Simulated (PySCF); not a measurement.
Gas-phase reaction: (CH₃)₃SiH + CH₃SiH₃ ⇌ 4 CH₄ + 2 Si

Energies from PySCF, thermal terms from the rigid-rotor harmonic-oscillator model, ideal gas at 1 bar. † marks an energy on the PBE0/def2-TZVP geometry and frequencies. MP2 freezes the core. Open shells (unrestricted): Si (multiplicity 3); the rest are closed-shell singlets. Spin-orbit splitting is ignored; it lowers the true energy and changes the entropy of Si. B3LYP is the form with VWN-RPA correlation. MP2 isn't extrapolated to the basis-set limit.

```
level               ΔH°(298 K), kJ
------------------  --------------
B3LYP/def2-TZVP†               734
BLYP/def2-TZVP†                700
M06-2X/def2-TZVP†              [?]
MP2/def2-SVP†                  724
ωB97M-V/def2-TZVP†             [?]
ωB97X-V/def2-TZVP†             [?]
```

### Question
Fill in the missing entries.

### Answer

- M06-2X/def2-TZVP†, ΔH°(298 K), kJ: 801
- ωB97M-V/def2-TZVP†, ΔH°(298 K), kJ: 809
- ωB97X-V/def2-TZVP†, ΔH°(298 K), kJ: 834
